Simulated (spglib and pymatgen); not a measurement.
Space group Fm-3m (No. 225); a = 14.3139 Å, b = 14.3139 Å, c = 14.3139 Å, α = 90.00°, β = 90.00°, γ = 90.00°

```
atom  site  symmetry       x       y       z
----  ----  --------  ------  ------  ------
Ce     24e      4m.m  0.0000  0.0000  0.2061
Mg     32f       .3m  0.1681  0.1681  0.1681
Mg     32f       .3m  0.3783  0.3783  0.3783
Mg     24d      m.mm  0.0000  0.2500  0.2500
Mg      4b      m-3m  0.5000  0.5000  0.5000
Ge      4a      m-3m  0.0000  0.0000  0.0000
```

Describe the stacking of atomic layers parallel to (001) and the surface mesh of an ideal cut.

Surface mesh 10.121 Å × 10.121 Å, angle 90.0°, area 102.44 Å². The stacking repeats (up to a lateral shift) every 7.157 Å. Layers (atoms within 0.1 Å grouped), per mesh:

| layer | height (Å) | atoms | gap to next (Å) |
|---|---|---|---|
| 1 | 0.00 | Mg4 | 0.66 |
| 2 | 0.66 | Mg4 | 0.55 |
| 3 | 1.21 | Ce | 0.63 |
| 4 | 1.84 | Mg4 | 0.63 |
| 5 | 2.46 | Ce | 0.55 |
| 6 | 3.01 | Mg4 | 0.66 |
| 7 | 3.67 | Mg4 | 1.74 |
| 8 | 5.41 | Ce4 Ge Mg3 | 1.74 |

Structure: Materials Project mp-1192839, relaxed with DFT. (spglib and pymatgen; tolerance 0.01 Å.)
